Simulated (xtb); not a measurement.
C7H15Te, charge +1, singlet, geometry from GFN2-xTB (a state made from the parent by changing its charge), atoms displaced at random by about 0.06 Å a coordinate; xtb with GFN2-xTB.

Starting point, a job that works:

Input for xtb:
```
$ xtb mol.xyz --gfn 2 --chrg 1 --uhf 0 --ohess --json

# file mol.xyz
23

C      1.55253468     1.99958215    -0.08717537
C      1.76243598     0.57148756     0.18622561
C      3.16278803     0.04274462     0.19334177
Te     0.26772662    -0.71419990     0.00330920
C     -1.65171098     0.34346316    -0.20370686
C     -1.67512998     1.17872797    -1.51590383
C     -2.72354153    -0.76690928    -0.42111200
C     -1.93223140     1.10003839     1.14602099
H      0.67607448     2.42338387     0.37781067
H      1.67704732     2.34216506    -0.99891723
H      2.49111094     2.57633642     0.40052905
H      3.80928408     0.46806668    -0.48280546
H      3.55713398     0.35840039     1.30525643
H      3.13240791    -0.96353808     0.23027235
H     -1.39164221     0.63237221    -2.25775203
H     -0.88487375     2.02984868    -1.31996735
H     -2.61414810     1.61682884    -1.56051679
H     -2.66318093    -1.39223106     0.52199761
H     -3.75602464    -0.43662212    -0.40332131
H     -2.38296014    -1.27403480    -1.19295976
H     -2.99052450     1.63574583     0.90744094
H     -1.98872538     0.45864007     1.92987919
H     -1.29484697     1.94684491     1.29324093
```

It converges to -25.26571 Eh.

Edit:
```diff
-$ xtb mol.xyz --gfn 2 --chrg 1 --uhf 0 --ohess --json
+$ xtb mol.xyz --gfn 2 --chrg 1 --uhf 0 --ohess --charge=0 --json
```

Problem. What happens when this is run?

Solution. An option is misspelt. The program ignores the option; the run is otherwise unchanged.

Edit:
```diff
-$ xtb mol.xyz --gfn 2 --chrg 1 --uhf 0 --ohess --json
+$ xtb mol.xyz --gfn 3 --chrg 1 --uhf 0 --ohess --json
```

Problem. Predict the outcome of the edited job.

Solution. --gfn 3 names no method. The program accepts it and gives the same energy as the correct input, -25.26571 Eh, so here the slip does no harm.

Edit:
```diff
-$ xtb mol.xyz --gfn 2 --chrg 1 --uhf 0 --ohess --json
+$ xtb mol.xyz --gfn 2 --chrg 1 --uhf 0 --ohess --alpb hexaen --json
```

Problem. What happens when this is run?

Solution. The solvent name is misspelt. The program stops before any SCF cycle: `-1- solv_model_loadInternalParam: solvent: 'hexaen' is not parametrized`.
